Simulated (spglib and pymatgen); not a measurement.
The cell below is in an arbitrary setting: basis, origin, orientation and order of atoms are not standard.

```xyz
28
Lattice="8.7218 0.0000 8.4820 -4.3609 7.5533 8.4820 4.3609 -7.5533 0.0000" Properties=species:S:1:pos:R:3 pbc="T T T"
Hf     2.9283    -1.7750     3.6422
Hf     4.5711    -2.8517     6.2608
Hf     6.3248     0.1860     9.5057
Hf    10.6857    -7.3673     6.2608
Hf     2.8173     0.1860     6.2608
Hf     4.5711     1.0703    12.1242
Hf     6.3248     3.1964    13.7466
Hf     7.1782    -4.3569     5.2647
Hf    10.6857    -4.3569    10.5018
Hf     8.9319    -1.3193    13.7466
Hf     7.2892    -2.3959     7.8832
Hf     1.8529     5.7782    12.1242
Hf     0.2102     4.7016     9.5057
Hf    -2.5079     5.1574     7.8832
Hf     8.9319    -5.2412     7.8832
Hf     2.8173     0.1860     9.5057
Hf     8.9319    -1.3193    10.5018
Hf     2.8173     3.1964    10.5018
Ni     4.5712    -0.8266     7.8832
Ni     4.5711     4.2089    12.1242
W      1.6719     2.5351     7.8832
W     -1.2515     2.5351     7.8832
W      0.2102     0.0033     7.8832
W      0.2102     1.6912     5.7627
W      1.6719     0.8472     3.6422
W      7.4702     0.8472    12.1242
W      4.5711    -5.8621     1.5218
W      4.5711    -4.1742     3.6422
```

Task: What is the symmetry of this crystal? Give space group, standard cell and sites.

Result: Hexagonal, point group 6/mmm, Pearson symbol hP28; the primitive cell holds 28 atoms. Sites, in one of the equivalent choices of origin:

Space group P6₃/mmc (No. 194); a = 8.722 Å, b = 8.722 Å, c = 8.482 Å, α = 90.00°, β = 90.00°, γ = 120.00°

```tsv
atom	site	symmetry	x	y	z
Hf	12k	.m.	0.1993	0.3986	0.0587
Hf	6h	mm2	0.5411	0.0822	0.2500
Ni	2c	-6m2	0.3333	0.6667	0.2500
W	6h	mm2	0.2235	0.1117	0.2500
W	2a	-3m.	0.0000	0.0000	0.0000
```

Coordinates from mp-1192493 of the Materials Project (computed, not measured). Analysis: spglib and pymatgen, 0.01 Å.
